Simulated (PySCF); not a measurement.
Gas-phase reaction: InI + 2 H₂ + InHCl₂ = 2 InH₂Cl + HI

Method: PySCF energies plus ideal-gas RRHO corrections (1 bar). † marks an energy on the PBE0/def2-TZVP geometry and frequencies; other levels use their own. CCSD(T) freezes the core. All species are closed-shell singlets. I, In: scalar-relativistic def2 core potential, no spin-orbit coupling. InHCl₂, InH₂Cl: computed as isolated molecules; such fragments, hydroxides, amides, oligomers or adducts are transient or little studied in the gas. CCSD(T) isn't extrapolated to the basis-set limit; its ΔH°(298 K) is 175.8 kJ in def2-SVP and 174.1 kJ in def2-TZVPP. The harmonic model lacks anharmonicity and excited electronic states, which grow with temperature; levels with a mode under 35 cm⁻¹ are left out. Soft modes under 120 cm⁻¹ make the harmonic entropy rough for InHCl₂.

ΔH° and ΔS° at 298 K: CCSD(T)/def2-SVP† 176 kJ, -83 J/K; PBE/def2-SVP 183 kJ, -84 J/K; PBE/def2-TZVP† 189 kJ, -83 J/K; PBE0/def2-TZVP 176 kJ, -83 J/K.

Question: With the heat capacities included, give log10 K (1 bar) at 600, 800, 1400, 1600, 1800 K from CCSD(T)/def2-SVP†, PBE/def2-SVP, PBE/def2-TZVP†, PBE0/def2-TZVP.

Answer: 
```
T (K)  CCSD(T)/def2-SVP†  PBE/def2-SVP  PBE/def2-TZVP†  PBE0/def2-TZVP
-----  -----------------  ------------  --------------  --------------
600                -19.8         -20.5           -21.0           -19.9
800                -16.1         -16.6           -16.9           -16.1
1400               -11.2         -11.5           -11.7           -11.3
1600               -10.4         -10.7           -10.8           -10.4
1800                -9.8         -10.0           -10.1            -9.8
```
